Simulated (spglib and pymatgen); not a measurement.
LiFeSbO4 in Imma

Space group Imma (No. 74); a = 6.093 Å, b = 6.234 Å, c = 8.980 Å, α = β = γ = 90.00°

| atom | site | symmetry | x | y | z |
|---|---|---|---|---|---|
| Li | 4e | mm2 | 0.0000 | 0.7500 | 0.1472 |
| Fe | 4c | .2/m. | 0.2500 | 0.2500 | 0.2500 |
| Sb | 4b | 2/m.. | 0.0000 | 0.0000 | 0.5000 |
| O | 8i | .m. | 0.2753 | 0.2500 | 0.0008 |
| O | 8h | m.. | 0.0000 | 0.0148 | 0.2803 |

**Question.** Do the factor-group analysis of the Γ-point phonons.

**Answer.** Point group mmm, 14 atoms in the primitive cell, 42 modes. Γ = 5Ag + 2B1g + 4B2g + 4B3g + 4Au + 9B1u + 7B2u + 7B3u. Acoustic: B1u + B2u + B3u. IR active: 8B1u + 6B2u + 6B3u. Raman active: 5Ag + 2B1g + 4B2g + 4B3g. Silent: 4Au. (Labels as in phonopy's character tables, standard setting.)

Coordinates from mp-774920 of the Materials Project (computed, not measured). Worked out with spglib and pymatgen to 0.01 Å.
